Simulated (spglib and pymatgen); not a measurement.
**Zr6Ga2Co in P-62m**

Space group P-62m (No. 189); a = b = 7.8266 Å, c = 3.3560 Å, α = β = 90.00°, γ = 120.00°

```csv
atom,site,symmetry,x,y,z
Zr,3f,m2m,0.0000,0.2483,0.0000
Zr,3g,m2m,0.4051,0.4051,0.5000
Ga,2c,-6..,0.3333,0.6667,0.0000
Co,1b,-62m,0.0000,0.0000,0.5000
```

Expand the sites to the full conventional cell.

9 atoms, in fractional coordinates:

```csv
atom,x,y,z
Zr,0.0000,0.2483,0.0000
Zr,0.2483,0.0000,0.0000
Zr,0.7517,0.7517,0.0000
Zr,0.0000,0.5949,0.5000
Zr,0.4051,0.4051,0.5000
Zr,0.5949,0.0000,0.5000
Ga,0.3333,0.6667,0.0000
Ga,0.6667,0.3333,0.0000
Co,0.0000,0.0000,0.5000
```

The structure is the DFT-relaxed one (GGA, GGA+U or r2SCAN) of Materials Project entry mp-22167. Analysis: spglib and pymatgen, 0.01 Å.
